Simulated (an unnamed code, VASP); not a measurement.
**SiGeH2 in two plane-wave programs**

Aim: how closely do two programs agree when they are given the same cell, functional and k mesh? The cell is taken from a series of runs on this material, whose earlier steps may have relaxed, scaled, displaced or heated it; both programs get it as it stands.

Program: the unnamed code. Level of theory: plane waves, with VASP 6.6.1 beside it; HSE06. Results are calculated unless marked as measured.

## Step 1: Starting point

The cell holds 4 atoms: 1 Si, 1 Ge and 2 H. Its edges and angles: a = 3.973 Å, b = 3.973 Å, c = 30.700 Å, α = 90.0°, β = 90.0°, γ = 120.0°. Vacuum lies along c.

Coordinates:

```xyz
4
Lattice="3.9728 0.0000 0.0000 -1.9864 3.4406 0.0000 0.0000 0.0000 30.7000" Properties=species:S:1:pos:R:3
Si    0.0000    2.2937   15.7363
Ge    1.9864    1.1469   15.0131
H     0.0000    2.2937   17.2368
H     1.9864    1.1469   13.4632
```

## Step 2: VASP: single point, HSE06

A single point takes one fixed geometry, so differences don't come from the geometry; what else differs is listed under the comparison.

Lines of VASP's logs that name or quote its potential files are left out.

The run reads the wave functions of an earlier VASP run, which isn't shown here.

Contents of INCAR:

```
SYSTEM = SiGeH2
PREC = Accurate
ENCUT = 410
EDIFF = 1E-06
NELM = 100
ISMEAR = 0
SIGMA = 0.01
LREAL = .FALSE.
ALGO = Normal
LHFCALC = .TRUE.
AEXX = 0.25
GGA = PE
HFSCREEN = 0.208
LASPH = .TRUE.
NBANDS = 16
PRECFOCK = Fast
LORBIT = 11
LWAVE = .FALSE.
LCHARG = .FALSE.
NCORE = 4
ISIF = 2
LDIPOL = .TRUE.
IDIPOL = 3
DIPOL = 0.5 0.5 0.5
LVHAR = .TRUE.
```

Contents of POSCAR:

```
SiGeH2
1.0
    3.9728191049      0.0000000000      0.0000000000
   -1.9864095525      3.4405622695      0.0000000000
    0.0000000000      0.0000000000     30.7000000000
Si Ge H
1 1 2
Direct
    0.3333333333      0.6666666667      0.5125844937
    0.6666666667      0.3333333333      0.4890252892
    0.3333333333      0.6666666667      0.5614593608
    0.6666666667      0.3333333333      0.4385406392
```

Contents of KPOINTS:

```
Automatic mesh
0
Gamma
3 3 1
0 0 0
```

PAW data sets: Si, Ge_d and H (PBE family, release 64).

On the command line:

```console
$ mpirun -np 4 vasp_std
```

Numbers of over 12 decimals in the logs are rounded to 6 here.

What it wrote:

```text
[banner, memory and clock lines left out]
running    4 mpi-ranks, on    1 nodes
 distrk:  each k-point on    4 cores,    1 groups
 distr:  one band on    4 cores,    1 groups

 POSCAR found type information on POSCAR SiGeH
 POSCAR found :  3 types and       4 ions
 LDA part: xc-table for (Slater+PW92), standard interpolation
 found WAVECAR, reading the header
 POSCAR, INCAR and KPOINTS ok, starting setup
 FFT: planning ... GRIDC
 FFT: planning ... GRID_SOFT
 FFT: planning ... GRID
 reading WAVECAR
 the WAVECAR file was read successfully
 initial charge from wavefunction
 entering main loop
       N       E                     dE             d eps       ncg     rms          rms(c)
DAV:   1    -0.188789729698E+02   -0.18879E+02   -0.70512E-01   128   0.143E+01    0.244E+00
DAV:   2    -0.188785697885E+02    0.40318E-03   -0.39794E-02   136   0.254E+00    0.176E+00
DAV:   3    -0.188772744000E+02    0.12954E-02   -0.40737E-03   136   0.104E+00    0.106E+00
DAV:   4    -0.188769856585E+02    0.28874E-03   -0.55553E-04   136   0.328E-01    0.620E-01
DAV:   5    -0.188769011604E+02    0.84498E-04   -0.13363E-04   120   0.105E-01    0.355E-01
DAV:   6    -0.188768788688E+02    0.22292E-04   -0.32077E-05   136   0.449E-02    0.206E-01
DAV:   7    -0.188768704429E+02    0.84259E-05   -0.54558E-06   136   0.216E-02    0.119E-01
DAV:   8    -0.188768671587E+02    0.32841E-05   -0.88554E-07   120   0.108E-02    0.692E-02
DAV:   9    -0.188768658086E+02    0.13502E-05   -0.43501E-07   104   0.725E-03    0.398E-02
DAV:  10    -0.188768653038E+02    0.50476E-06   -0.20418E-07   120   0.462E-03
   1 F= -.18876865E+02 E0= -.18876865E+02  d E =-.628661E-36
```

From OUTCAR (step 2):

```text
ion  position               nearest neighbor table
   1  0.333  0.667  0.513-   3 1.50   2 2.41   2 2.41   2 2.41
   2  0.667  0.333  0.489-   4 1.55   1 2.41   1 2.41   1 2.41
   3  0.333  0.667  0.561-   1 1.50
   4  0.667  0.333  0.439-   2 1.55

  LATTYP: Found a hexagonal cell.
 ALAT       =     3.9728191049
 C/A-ratio  =     7.7275101608

 Subroutine GETGRP returns: Found  6 space group operations
 (whereof  6 operations were pure point group operations)

The static configuration has the point symmetry C_3v.

 Found      3 irreducible k-points:

   k-points           NKPTS =      3   k-points in BZ     NKDIM =      9   number of bands    NBANDS=     16

   dimension x,y,z NGX =    28 NGY =   28 NGZ =  210
   dimension x,y,z NGXF=    56 NGYF=   56 NGZF=  420

   ENCUT  =  410.0 eV  30.13 Ry    5.49 a.u.   6.56  6.56 50.69*2*pi/ulx,y,z

   NELECT =      20.0000    total number of electrons

 k-points in reciprocal lattice and weights: Automatic mesh
   0.00000000  0.00000000  0.00000000       0.111
   0.33333333  0.00000000  0.00000000       0.667
   0.33333333  0.33333333  0.00000000       0.222

  exchange ACFDT corr.  =         0.00000000  see jH, gK, PRB 81, 115126

 dipolmoment           0.000000      0.000000     -0.002710 electrons x Angstroem

 average (electrostatic) potential at core
       1 -88.9595       2 -75.0838       3 -35.9371       4 -36.0990

 E-fermi :  -4.3292

 k-point     1 :       0.0000    0.0000    0.0000
  band No.  band energies     occupation
    ...
      6     -16.2016      2.00000
      7     -10.9580      2.00000
      8      -7.1645      2.00000
      9      -4.4167      2.00000
     10      -4.4167      2.00000
     11      -1.7235      0.00000
     12       0.2656      0.00000
     13       0.5565      0.00000
     14       0.5565      0.00000
     15       0.7017      0.00000
    ...

 k-point     2 :       0.3333    0.0000    0.0000
  band No.  band energies     occupation
    ...
      6     -14.9832      2.00000
      7     -11.3920      2.00000
      8      -8.0817      2.00000
      9      -7.2818      2.00000
     10      -5.6981      2.00000
     11      -1.3294      0.00000
     12       0.7170      0.00000
     13       1.2052      0.00000
     14       1.9653      0.00000
     15       2.4272      0.00000
    ...

 k-point     3 :       0.3333    0.3333    0.0000
  band No.  band energies     occupation
    ...
      6     -13.4512      2.00000
      7     -12.7272      2.00000
      8      -7.8773      2.00000
      9      -7.7943      2.00000
     10      -7.6434      2.00000
     11       0.6450      0.00000
     12       1.1156      0.00000
     13       1.3536      0.00000
     14       3.4736      0.00000
     15       3.4971      0.00000
    ...

  Total       -0.3328643     -0.3328643     -0.8740019      0.0000000      0.0000000     -0.0000000
  in kB       -1.2708994     -1.2708994     -3.3370014      0.0000000      0.0000000     -0.0000000
  external PRESSURE =      -1.9596001 kB  Pullay stress =       0.0000000 kB

  energy-cutoff  :      410.00
  volume of cell :      419.63
      direct lattice vectors                 reciprocal lattice vectors
     3.972819105  0.000000000  0.000000000     0.251710429  0.145325084  0.000000000
    -1.986409553  3.440562269  0.000000000     0.000000000  0.290650168  0.000000000
     0.000000000  0.000000000 30.700000000     0.000000000  0.000000000  0.032573290

 POSITION                                       TOTAL-FORCE (eV/Angst)
 -----------------------------------------------------------------------------------
     -0.00000      2.29371     15.73634         0.000000     -0.000000      0.016939
      1.98641      1.14685     15.01308        -0.000000      0.000000     -0.043865
     -0.00000      2.29371     17.23680         0.000000      0.000000     -0.187322
      1.98641      1.14685     13.46320         0.000000      0.000000      0.214247
 -----------------------------------------------------------------------------------
    total drift:                                0.000002      0.000002      0.000630

  FREE ENERGIE OF THE ION-ELECTRON SYSTEM (eV)
  ---------------------------------------------------
  free  energy   TOTEN  =       -18.8768653038 eV

  energy  without entropy=      -18.8768653038  energy(sigma->0) =      -18.87686530

 vacuum level on the upper side and lower side of the slab         1.052         1.088

 total charge
# of ion       s       p       d       tot
------------------------------------------
    1        0.736   0.973   0.000   1.709
    2        1.064   1.441  10.042  12.546
    3        0.564   0.013   0.000   0.578
    4        0.539   0.012   0.000   0.551
--------------------------------------------------
tot          2.903   2.439  10.042  15.384
```

The k-mesh is coarse for exact exchange; levels may shift by about 0.1 eV on a finer one.

## Step 3: unnamed code: single point, HSE06

The unnamed code runs on its PAW soft_1 files.

The same cell, functional and mesh now go to the unnamed code, which takes its cutoff from its data sets.

Contents of input.yaml:

```yaml
crystal:
  lattice:
    - [3.9728191049, 0.0, 0.0]
    - [-1.9864095525, 3.4405622695, 0.0]
    - [0.0, 0.0, 30.7]
  atoms:
    - { symbol: Si, position: [0.3333333333, 0.6666666667, 0.5125844937] }
    - { symbol: Ge, position: [0.6666666667, 0.3333333333, 0.4890252892] }
    - { symbol: H, position: [0.3333333333, 0.6666666667, 0.5614593608] }
    - { symbol: H, position: [0.6666666667, 0.3333333333, 0.4385406392] }
  periodic: [true, true, false]
kpoints:
  mp_grid: { grid: [3, 3, 1] }
  band_path:
    path: [[0.0, 0.0, 0.0], [0.5, 0.0, 0.0], [0.3333333333, 0.3333333333, 0.0]]
    npoints: 1
hamiltonian:
  xc: hse06
  pseudopotentials: { kind: paw, paw: { folder: soft_1 } }
scf:
  occupations: { method: fixed }
  n_extra_bands: 5
  convergence: { dr2_threshold: 1.0e-10 }
output:
  eigenvalues: true
```

On the command line:

```console
$ dft run input.yaml --threads 4 --pin off --max-ram 17510MiB --backend cpu --events-out ev --progress --plain --runs-dir out
```

What it wrote:

```text
scf.n_extra_bands = 5 over 10 filled bands (N_el = 20.0): the run solves 15 bands
Engine: dft, x86_64-unknown-linux-gnu
Pseudopotentials: kind: paw
Pseudopotential: Si, paw, valence charge 4, recommended cutoff 420 eV (normal), soft_1/Si.paw
Pseudopotential: Ge, paw, valence charge 14, recommended cutoff 420 eV (normal), soft_1/Ge.paw
Pseudopotential: H, paw, valence charge 1, recommended cutoff 420 eV (normal), soft_1/H.paw
Functional definition: HSE06
  parameter a = 0.25
  parameter omega = 0.11/bohr
  exchange = pbe_x - a*pbe_x_sr(omega) + a*exact_x_sr(omega)
  correlation = pbe_c
davidson cushion auto → on  (no smearing: the cushion is to keep the highest requested band from converging to the state above it; pin scf.eigensolver.cushion to override)
Crystal: 4 atoms, lattice volume = 419.630 Å³
Basis set: ecut = 420 eV, 8251 PW (Γ)
Bands: 15, of which v1, the nominal top of the filled ones, is band 10 counted from 1 (9 counted from 0)
Symmetry: 6 space group operations
Space group: P3m1 (ITA 156), of the structure as read, at distance tolerance 7.5e-5 Å
k-points: 3 of 9 (time reversal used)
Non-local potential: Si, projectors of the file, l = 0: 2, l = 1: 2, l = 2: 1
Non-local potential: Ge, projectors of the file, l = 0: 2, l = 1: 2, l = 2: 3, l = 3: 1
Non-local potential: H, projectors of the file, l = 0: 2, l = 1: 1
PAW form: soft (Blöchl's): semilocal exchange-correlation on the pseudo side does not see the compensation charge
PAW frozen core: Si, regenerated for the run's functional, and the local potential with it (the file was generated under x = pbe(κ = 0.804, μ = 0.219515), c = pbe(β = 0.066725))
PAW frozen core: Ge, regenerated for the run's functional, and the local potential with it (the file was generated under x = pbe(κ = 0.804, μ = 0.219515), c = pbe(β = 0.066725))
PAW one-centre angular grid: Si, 110 points (default); XC on 64 Gauss nodes
PAW one-centre angular grid: Ge, 590 points (default); XC on 64 Gauss nodes
PAW one-centre angular grid: H, 110 points (default); XC on 64 Gauss nodes
Initial density: superposition of atomic densities (neutral atoms: chi_scale 0, normalization atom)
Initial wavefunctions: pseudopotential atomic-orbital guess
Functional: x = pbe(κ = 0.804, μ = 0.219515), c = pbe(β = 0.066725), warm-up for x = pbe(κ = 0.804, μ = 0.219515) + 0.25 (exact − pbe) at short range (hse, ω = 0.207870 Å⁻¹), c = pbe(β = 0.066725); HSE06 as pw.x's `hse` composes it (authors' and Libxc's form: `xc: wpbeh`)
iter 1 solved again at ethr=1.09e-2 eV; its pass at ethr=1.00e-1 eV (dr2=2.18e0 eV) is discarded
SCF iter   1: F=—  HF=-4962.590030 eV  |F-HF|=—  |Δ(HF+E_count)|=         —  Δρ=2.45e-2  dr2=2.22e0  ethr=1.09e-2  ⟨swp⟩=4.0  Hψ=269  notcnv=0
preconditioner: auto → none  [insulator: Δε(μ)=1.940 eV  Ē_g=9.921 eV  n_scr=16 (ndim 8)  ℏωp=5.7 eV  f_vac=0.780]
SCF iter   2: F=—  HF=-4961.993544 eV  |F-HF|=—  |Δ(HF+E_count)|=   5.96e-1  Δρ=9.70e-3  dr2=3.45e-1  ethr=1.09e-2  ⟨swp⟩=3.3  Hψ=110  notcnv=0
SCF iter   3: F=—  HF=-4961.958088 eV  |F-HF|=—  |Δ(HF+E_count)|=   3.55e-2  Δρ=2.70e-3  dr2=2.14e-1  ethr=1.73e-3  ⟨swp⟩=6.3  Hψ=146  notcnv=0  defer=1
iter 4 solved again at ethr=3.83e-5 eV; its pass at ethr=1.07e-3 eV (dr2=7.65e-3 eV) is discarded
SCF iter   4: F=—  HF=-4961.918113 eV  |F-HF|=—  |Δ(HF+E_count)|=   4.00e-2  Δρ=1.21e-3  dr2=8.10e-3  ethr=3.83e-5  ⟨swp⟩=6.0  Hψ=257  notcnv=0  defer=1
SCF iter   5: F=—  HF=-4961.917128 eV  |F-HF|=—  |Δ(HF+E_count)|=   9.85e-4  Δρ=4.24e-4  dr2=3.89e-4  ethr=3.83e-5  ⟨swp⟩=4.0  Hψ=125  notcnv=0  defer=1
SCF iter   6: F=-4961.917176 eV  HF=-4961.917184 eV  |F-HF|=8.76e-6  |Δ(HF+E_count)|=   5.68e-5  Δρ=1.32e-4  dr2=4.87e-5  ethr=1.95e-6  ⟨swp⟩=4.3  Hψ=159  notcnv=0  defer=1
SCF 1 stopped early in 6 iterations: F = -4961.917176 eV  dr2 = 4.87e-5
  greatest PAW one-centre occupation: 0.998 electrons in one spin orbital (limit 2), on the Ge atom at site 1 (counted from 0), in its partial waves of l = 2
Initial density: handed on by an earlier stage of this run
Initial wavefunctions: those handed on with the density
Functional: x = pbe(κ = 0.804, μ = 0.219515) + 0.25 (exact − pbe) at short range (hse, ω = 0.207870 Å⁻¹), c = pbe(β = 0.066725); HSE06 as pw.x's `hse` composes it (authors' and Libxc's form: `xc: wpbeh`)
Exchange kernel: α = 0.2500, screened, ω = 0.2079 Å⁻¹, Wigner–Seitz truncation, v(0) = 986.7267 eV·Å³, q-mesh 3×3×1, nearest image of the exchange supercell L = 11.92 Å, pair-density grid 15×15×120, without the augmentation charges, whose exchange is taken in its separable form by FFT convolution over the k-point mesh (sized by the pseudopotential files, 24×24×216 at the most)
Frozen-core exchange: fock
SCF iter   1: F=—  HF=-4963.398551 eV  |F-HF|=—  |Δ(HF+E_count)|=         —  Δρ=2.34e-3  dr2=1.03e-2  ethr=2.44e-6  ⟨swp⟩=15.7  Hψ=324  notcnv=1
preconditioner: auto → none  [insulator: Δε(μ)=2.641 eV  Ē_g=10.618 eV  n_scr=16 (ndim 8)  ℏωp=5.7 eV  f_vac=0.807]
SCF iter   2: F=—  HF=-4963.388415 eV  |F-HF|=—  |Δ(HF+E_count)|=   1.01e-2  Δρ=6.28e-4  dr2=2.21e-3  ethr=2.44e-6  ⟨swp⟩=4.3  Hψ=193  notcnv=0
[...]
SCF iter   6: F=—  HF=-4963.393799 eV  |F-HF|=—  |Δ(HF+E_count)|=   4.86e-7  Δρ=6.70e-6  dr2=7.72e-6  ethr=2.87e-8  ⟨swp⟩=5.0  Hψ=148  notcnv=0
SCF iter   7: F=-4963.393872 eV  HF=-4963.393874 eV  |F-HF|=2.42e-6  |Δ(HF+E_count)|=   7.54e-5  Δρ=3.00e-5  dr2=3.42e-6  ethr=9.95e-10  ⟨swp⟩=8.0  Hψ=248  notcnv=0  defer=5
SCF 2 stopped early in 7 iterations: F = -4963.393872 eV  dr2 = 3.42e-6
hybrid outer 1: dexx = +6.678e-3 eV, tail = 3.54e-5 eV
Exchange kernel: α = 0.2500, screened, ω = 0.2079 Å⁻¹, Wigner–Seitz truncation, v(0) = 986.7267 eV·Å³, q-mesh 3×3×1, nearest image of the exchange supercell L = 11.92 Å, pair-density grid 15×15×120, without the augmentation charges, whose exchange is taken in its separable form by FFT convolution over the k-point mesh (sized by the pseudopotential files, 24×24×216 at the most)
Frozen-core exchange: fock
SCF iter   1: F=—  HF=-4963.393992 eV  |F-HF|=—  |Δ(HF+E_count)|=         —  Δρ=1.79e-5  dr2=9.92e-7  ethr=8.85e-7  ⟨swp⟩=3.3  Hψ=107  notcnv=0
preconditioner: auto → none  [insulator: Δε(μ)=2.679 eV  Ē_g=10.624 eV  n_scr=16 (ndim 8)  ℏωp=5.7 eV  f_vac=0.807]
iter 2 solved again at ethr=2.97e-10 eV; its pass at ethr=4.80e-9 eV (dr2=5.94e-8 eV) is discarded
SCF iter   2: F=—  HF=-4963.393992 eV  |F-HF|=—  |Δ(HF+E_count)|=  1.20e-10  Δρ=4.23e-6  dr2=9.01e-8  ethr=2.97e-10  ⟨swp⟩=2.7  Hψ=281  notcnv=0  defer=1
SCF iter   3: F=—  HF=-4963.393992 eV  |F-HF|=—  |Δ(HF+E_count)|=   4.82e-9  Δρ=1.41e-6  dr2=4.81e-8  ethr=2.96e-10  ⟨swp⟩=4.3  Hψ=140  notcnv=0
SCF iter   4: F=—  HF=-4963.393992 eV  |F-HF|=—  |Δ(HF+E_count)|=   2.40e-7  Δρ=1.67e-6  dr2=3.47e-8  ethr=5.44e-11  ⟨swp⟩=7.0  Hψ=201  notcnv=0  defer=1
SCF iter   5: F=—  HF=-4963.393992 eV  |F-HF|=—  |Δ(HF+E_count)|=   8.86e-9  Δρ=3.96e-7  dr2=2.17e-9  ethr=5.44e-11  ⟨swp⟩=4.3  Hψ=139  notcnv=0
SCF iter   6: F=—  HF=-4963.393992 eV  |F-HF|=—  |Δ(HF+E_count)|=   5.75e-9  Δρ=4.08e-7  dr2=1.07e-9  ethr=6.20e-12  ⟨swp⟩=6.3  Hψ=164  notcnv=0
SCF iter   7: F=-4963.393992 eV  HF=-4963.393992 eV  |F-HF|=1.46e-11  |Δ(HF+E_count)|=  3.73e-10  Δρ=5.52e-8  dr2=4.49e-11  ethr=4.99e-12  ⟨swp⟩=3.3  Hψ=128  notcnv=0
SCF 3 converged in 7 iterations: F = -4963.393992 eV  dr2 = 4.49e-11
hybrid outer 2: dexx = +2.886e-7 eV, tail = 9.23e-9 eV, Δε = 2.02e-3 eV (about 5.45e-5 eV left of the loop's levels)
NSCF: frozen V_eff on 3 k-points
hybrid SCF converged: 2 outer / 14 inner (+6 warm-up), last move |dexx| = 2.89e-7 eV, tail = 9.23e-9 eV
Stability not checked: this state was not tested for a lower state beside it, because the functional holds exact exchange (a hybrid, or Hartree-Fock), whose exchange loop this test does not read (fock_operator; see scf.lower_state_search)
Free energy (F): -4963.393992 eV
Frozen-core exchange: fock
Harris-Foulkes:  -4963.393992 eV  (|F-HF|=1.46e-11)
Internal energy: -4963.393992 eV  (E = F + TS)
E sigma→0 (E₀):  -4963.393992 eV
Fermi energy:    -5.474808 eV
--- Per-component energies (eV) ---
  E_band       = -425.807642
  E_kinetic    = 158.680492
  E_local      = -20407.210710  (includes V_loc(G=0)·N_el)
  E_nonlocal   = 241.891561
  E_hartree    = 10029.313259
  E_xc         = -117.164357
  E_vxc        = -108.383141  (∫ρ·V_xc dr)
  E_exx        = -63.741188  (= α·E_x^exact, valence–valence)
  E_paw        = -2492.518061  (= ΣΔE_a)
  E_vpaw       = -241.928280  (= ΣTr[D̂ρ^β])
  E_aug_tail   = -0.001844  (compensation charges beyond the density's cutoff)
  E_ewald      = 7687.781339
  E_core_change = -0.424484  (= ΣΔE_core)
  E_smearing   = -0.000000  (= −TS)
  E_closure    = 0.000000  (closes the sum)
  Σ components = -4963.393992   (vs F -4963.393992, Δ=9.09e-13)
--- Band table (eV) ---
  k-point 0: bands = [... 6 lower, -12.0295, -8.2346, -5.4748, -5.4748, -2.7955, -0.7960, -0.5174, -0.5174, ... 1 higher]
  k-point 1: bands = [... 6 lower, -12.4608, -9.1488, -8.3515, -6.7593, -2.4017, -0.3538, 0.1331, 0.9115, ... 1 higher]
  k-point 2: bands = [... 6 lower, -13.7923, -8.9416, -8.8644, -8.7121, -0.4276, 0.0407, 0.2812, 2.4058, ... 1 higher]
  the weakly bound empty levels are not read free of the cell's end (exact_exchange)
```

Elapsed: 7.1 s, on 4 threads of AMD EPYC 9R45 (Zen 5), shared host; peak memory 1 GiB.

In the SCF lines HF is the Harris–Foulkes energy and dr2 the Hartree energy of the density residual, in eV; the loop may stop once dr2 is under the threshold and the program's other checks hold. Hψ counts applications of the Hamiltonian.

## Step 4: Side by side

Known differences besides the potentials themselves: exact exchange at q = 0 is treated differently, which shows on coarse meshes; VASP keeps PBE cores, the unnamed code makes them for the functional; fixed occupations in the unnamed code, narrow Gaussian smearing in VASP; the unnamed code cuts the interaction across the vacuum, VASP repeats the sheet with a dipole correction (LDIPOL); the cutoff is 420 eV in the unnamed code and 410 eV in VASP; VASP takes a coarser grid for exact exchange (PRECFOCK = Fast). Total energies have different zeros and are not compared.

Compared:

| quantity | unnamed code | VASP | difference |
| --- | --- | --- | --- |
| gap on the k mesh (eV) | 2.679 | 2.693 | -0.014 |

A gap on the mesh is an upper bound, since the band edges may lie between its points. Where the cell holds vacuum, a pressure given here is an average over it and none of the material.

## Step 5: Outcome

| Item | Value |
| --- | --- |
| difference in gap on the k mesh (single point, HSE06) | -0.014 eV |

In words: The difference in gap on the k mesh is -0.014 eV (single point, HSE06), within the 0.08 eV picked in this series as the mark of a large difference. How closely two codes agree says nothing of how well the functional describes the real material.

[Lines on the potential files, build, host, timing and source positions are cut from VASP's logs without a mark.]

[Logs are printed without paths, hosts, clocks, repeated set-up lines and the standing remarks that a program may print on its own settings, such as how far it seeks lower states.]

[Hosts, paths, dates, database ids (printed as entryN), source tags and the programs' standing remarks are cut or masked in the printed files.]

[VASP runs that did not converge can be left out without a line of their own.]
